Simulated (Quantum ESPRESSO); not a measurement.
Output of a Quantum ESPRESSO run (abridged):

```
     Message from routine setup:
     using ibrav=0 with symmetry is DISCOURAGED, use correct ibrav instead
     G-vector sticks info
     --------------------
     sticks:   dense  smooth     PW     G-vecs:    dense   smooth      PW
     Sum         757     601    177                69799    49859    8075

     bravais-lattice index     =            0
     lattice parameter (alat)  =       6.9072  a.u.
     unit-cell volume          =    1462.8539 (a.u.)^3
     number of atoms/cell      =            4
     number of atomic types    =            2
     number of electrons       =        40.00
     number of Kohn-Sham states=           24
     kinetic-energy cutoff     =      40.0000  Ry
     charge density cutoff     =     200.0000  Ry
     scf convergence threshold =      1.0E-10
     mixing beta               =       0.2000
     number of iterations used =            8  plain     mixing
     Exchange-correlation= SLA  PW   PBE  PBE
                           (   1   4   3   4   0   0   0)

     crystal axes: (cart. coord. in units of alat)
               a(1) = (   1.000000   0.000000   0.000000 )
               a(2) = (   0.000000   1.000000   0.000000 )
               a(3) = (   0.000000   0.000000   4.439040 )

     reciprocal axes: (cart. coord. in units 2 pi/alat)
               b(1) = (  1.000000  0.000000  0.000000 )
               b(2) = (  0.000000  1.000000  0.000000 )
               b(3) = (  0.000000  0.000000  0.225274 )

     ./sn_pbe_v1.4.uspp.F.UPF
     Pseudo is Ultrasoft + core correction, Zval = 14.0
     Using radial grid of  891 points,  6 beta functions with:
     Q(r) pseudized with  8 coefficients,  rinner =    1.350   1.350   1.350
                                                       1.350   1.350

     ./o_pbe_v1.2.uspp.F.UPF
     Pseudo is Ultrasoft + core correction, Zval =  6.0
     Using radial grid of  737 points,  5 beta functions with:
     Q(r) pseudized with  8 coefficients,  rinner =    0.900   0.900   0.900
                                                       0.900   0.900

     atomic species   valence    mass     pseudopotential
     Sn               14.00   118.71000     Sn( 1.00)
     O                 6.00    15.99900     O ( 1.00)

     16 Sym. Ops., with inversion, found ( 8 have fractional translation)

   Cartesian axes

     site n.     atom                  positions (alat units)
         1        Sn     tau(   1) = (   0.5000000   0.0000000   2.5239318  )
         2        Sn     tau(   2) = (   0.0000000   0.5000000   1.9151086  )
         3        O      tau(   3) = (   0.0000000   0.0000000   2.2195202  )
         4        O      tau(   4) = (   0.5000000   0.5000000   2.2195202  )

     number of k points=    10  Marzari-Vanderbilt smearing, width (Ry)=  0.0200
                       cart. coord. in units 2pi/alat
        k(    1) = (   0.0000000   0.0000000   0.0000000), wk =   0.0408163
        k(    2) = (   0.0000000   0.1428571   0.0000000), wk =   0.1632653
        k(    3) = (   0.0000000   0.2857143   0.0000000), wk =   0.1632653
   [... 7 lines left out ...]

     Dense  grid:    69799 G-vectors     FFT dimensions: (  32,  32, 144)

     Smooth grid:    49859 G-vectors     FFT dimensions: (  30,  30, 125)

     Initial potential from superposition of free atoms

     starting charge      37.9999, renormalised to      40.0000

     negative rho (up, down):  2.772E-04 0.000E+00

     Self-consistent Calculation

     iteration #  1     ecut=    40.00 Ry     beta= 0.20
     Davidson diagonalization with overlap
     ethr =  1.00E-02,  avg # of iterations =  6.9

     negative rho (up, down):  1.089E-04 0.000E+00

     total energy              =    -383.28686230 Ry
     estimated scf accuracy    <       1.47591972 Ry

     iteration #  2     ecut=    40.00 Ry     beta= 0.20
     Davidson diagonalization with overlap
     ethr =  3.69E-03,  avg # of iterations =  1.0

     negative rho (up, down):  1.808E-04 0.000E+00

     total energy              =    -382.92692308 Ry
     estimated scf accuracy    <       0.60594980 Ry

     iteration #  3     ecut=    40.00 Ry     beta= 0.20
     Davidson diagonalization with overlap
     ethr =  1.51E-03,  avg # of iterations =  3.0

     negative rho (up, down):  1.616E-04 0.000E+00

     total energy              =    -383.10184672 Ry
     estimated scf accuracy    <       0.02196307 Ry

   [... 18 blocks of this kind left out ...]

     iteration # 22     ecut=    40.00 Ry     beta= 0.20
     Davidson diagonalization with overlap
     ethr =  8.68E-13,  avg # of iterations =  3.0

     negative rho (up, down):  1.598E-04 0.000E+00

     total energy              =    -383.10553992 Ry
     estimated scf accuracy    <          9.5E-10 Ry

     iteration # 23     ecut=    40.00 Ry     beta= 0.20
     Davidson diagonalization with overlap
     ethr =  8.68E-13,  avg # of iterations =  3.0

     negative rho (up, down):  1.610E-04 0.000E+00

     End of self-consistent calculation

          k = 0.0000 0.0000 0.0000 (  6189 PWs)   bands (ev):

   -22.0636 -21.3463 -21.3388 -21.2995 -21.2995 -21.2295 -21.2156 -21.1716
   -21.1465 -21.1465 -20.8968 -17.4787  -8.6979  -6.7802  -6.7802  -4.4862
    -3.7156  -3.3692  -3.3692  -1.0538   2.2867   2.5500   4.4196   4.6609

          k = 0.0000 0.1429 0.0000 (  6222 PWs)   bands (ev):

   -22.0577 -21.5455 -21.3182 -21.2996 -21.2950 -21.2403 -21.2035 -21.1710
   -21.1444 -21.1306 -20.5906 -17.6043  -8.6551  -6.7627  -6.6355  -4.9967
    -3.9348  -3.5732  -3.1410  -1.0045   2.7712   3.0317   4.1631   4.7226

   [... 8 blocks of this kind left out ...]

     the Fermi energy is     0.9798 ev

!    total energy              =    -383.10553992 Ry
     estimated scf accuracy    <          8.2E-11 Ry
     smearing contrib. (-TS)   =      -0.00000000 Ry
     internal energy E=F+TS    =    -383.10553992 Ry

     The total energy is F=E-TS. E is the sum of the following terms:
     one-electron contribution =   -1431.33371263 Ry
     hartree contribution      =     730.19350016 Ry
     xc contribution           =    -100.97708114 Ry
     ewald contribution        =     419.01175370 Ry

     convergence has been achieved in  23 iterations

     negative rho (up, down):  1.610E-04 0.000E+00

     Forces acting on atoms (cartesian axes, Ry/au):

     atom    1 type  1   force =     0.00000000    0.00000000    0.11100797
     atom    2 type  1   force =     0.00000000    0.00000000   -0.11100797
     atom    3 type  2   force =     0.00000000    0.00000000    0.00000000
     atom    4 type  2   force =     0.00000000    0.00000000    0.00000000

     Total force =     0.156989     Total SCF correction =     0.000050

     negative rho (up, down):  1.610E-04 0.000E+00
          total   stress  (Ry/bohr**3)                   (kbar)     P=       53.51
   0.00038708   0.00000000   0.00000000           56.94        0.00        0.00
   0.00000000   0.00038708   0.00000000            0.00       56.94        0.00
   0.00000000   0.00000000   0.00031710            0.00        0.00       46.65

   JOB DONE.
```

Question: Reconstruct the input of this run.

Answer: Other spellings and defaults could give the same log, and not every line can be read from it. The input that was run (DFT, PBE, plane waves, GBRV 1.5 ultrasoft (PBE) pseudopotentials):

```fortran
&control
    calculation = 'scf'
    prefix = 'run'
    outdir = './out'
    pseudo_dir = './'
    tprnfor = .true.
    tstress = .true.
/
&system
    ibrav = 0
    nat = 4
    ntyp = 2
    ecutwfc = 40
    ecutrho = 200
    occupations = 'smearing'
    smearing = 'marzari-vanderbilt'
    degauss = 0.019992
/
&electrons
    conv_thr = 1.0d-10
    mixing_beta = 0.2
/
ATOMIC_SPECIES
Sn   118.7100  sn_pbe_v1.4.uspp.F.UPF
O     15.9990  o_pbe_v1.2.uspp.F.UPF
ATOMIC_POSITIONS bohr
Sn    3.453615277    0.000000000   17.433379000
Sn    0.000000000    3.453615277   13.228096335
O     0.000000000    0.000000000   15.330737668
O     3.453615277    3.453615277   15.330737668
K_POINTS automatic
7 7 1  0 0 0
CELL_PARAMETERS bohr
   6.907230555     0.000000000     0.000000000
   0.000000000     6.907230555     0.000000000
   0.000000000     0.000000000    30.661475335
```

The starting cell was generated: these elements placed on a structure prototype, without a prior relaxation; it need not be a known phase or ordering of this composition. Its lattice was rescaled in the plane by a random factor within 2.5 % of one. Forces in this geometry exceed 1 eV/Å.
